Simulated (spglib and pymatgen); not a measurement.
# Ta2Au: one structure

An unreduced description of a crystal follows.

```yaml
crystal:
  lattice:
    - [6.48135, -3.50730, 6.85934]
    - [-14.11466, 5.36994, 1.30572]
    - [-0.06952, -4.65626, -2.31514]
  atoms:
    - { symbol: Au, position: [0.11331, 0.65783, 0.83814] }
    - { symbol: Au, position: [0.45175, 0.32705, 0.50736] }
    - { symbol: Au, position: [0.45175, 0.12349, 0.30380] }
    - { symbol: Au, position: [0.98609, 0.15783, 0.83814] }
    - { symbol: Au, position: [0.11331, 0.45427, 0.63458] }
    - { symbol: Au, position: [0.57897, 0.95427, 0.63458] }
    - { symbol: Au, position: [0.57897, 0.62349, 0.30380] }
    - { symbol: Au, position: [0.98609, 0.82705, 0.50736] }
    - { symbol: Au, position: [0.78253, 0.89066, 0.57097] }
    - { symbol: Au, position: [0.78253, 0.39066, 0.57097] }
    - { symbol: Ta, position: [0.14863, 0.07371, 0.00423] }
    - { symbol: Ta, position: [0.11840, 0.26198, 0.44229] }
    - { symbol: Ta, position: [0.78253, 0.57371, 0.50381] }
    - { symbol: Ta, position: [0.37576, 0.01934, 0.69965] }
    - { symbol: Ta, position: [0.18930, 0.42611, 0.10642] }
    - { symbol: Ta, position: [0.37576, 0.35521, 0.03552] }
    - { symbol: Ta, position: [0.44666, 0.92611, 0.10642] }
    - { symbol: Ta, position: [0.41643, 0.70761, 0.13771] }
    - { symbol: Ta, position: [0.44666, 0.51934, 0.69965] }
    - { symbol: Ta, position: [0.11840, 0.85521, 0.03552] }
    - { symbol: Ta, position: [0.78253, 0.78618, 0.96649] }
    - { symbol: Ta, position: [0.57357, 0.28618, 0.96649] }
    - { symbol: Ta, position: [0.78253, 0.99514, 0.17545] }
    - { symbol: Ta, position: [0.41643, 0.70761, 0.63813] }
    - { symbol: Ta, position: [0.99149, 0.49514, 0.17545] }
    - { symbol: Ta, position: [0.78253, 0.57371, 0.00423] }
    - { symbol: Ta, position: [0.78253, 0.20761, 0.63813] }
    - { symbol: Ta, position: [0.14863, 0.07371, 0.50381] }
    - { symbol: Ta, position: [0.18930, 0.76198, 0.44229] }
    - { symbol: Ta, position: [0.78253, 0.20761, 0.13771] }
```

Q: Determine the space group and list the independent atoms.

A: Tetragonal, point group 4/mmm, Pearson symbol tP30; the primitive cell holds 30 atoms. Sites, in one of the equivalent choices of origin:

Space group P4₂/mnm (No. 136); a = 10.0678 Å, b = 10.0678 Å, c = 5.2005 Å, α = 90.00°, β = 90.00°, γ = 90.00°

```json
[
 {"atom": "Ta", "site": "4f", "symmetry": "m.2m", "x": "0.3955", "y": "0.3955", "z": "0.0000"},
 {"atom": "Ta", "site": "8i", "symmetry": "m..", "x": "0.1287", "y": "0.4646", "z": "0.0000"},
 {"atom": "Ta", "site": "8j", "symmetry": "..m", "x": "0.1831", "y": "0.1831", "z": "0.2502"},
 {"atom": "Au", "site": "2a", "symmetry": "m.mm", "x": "0.0000", "y": "0.0000", "z": "0.0000"},
 {"atom": "Au", "site": "8i", "symmetry": "m..", "x": "0.0636", "y": "0.7328", "z": "0.0000"}
]
```

The structure is the DFT-relaxed one (GGA, GGA+U or r2SCAN) of Materials Project entry mp-1194495. By spglib and pymatgen, symprec 0.01 Å.
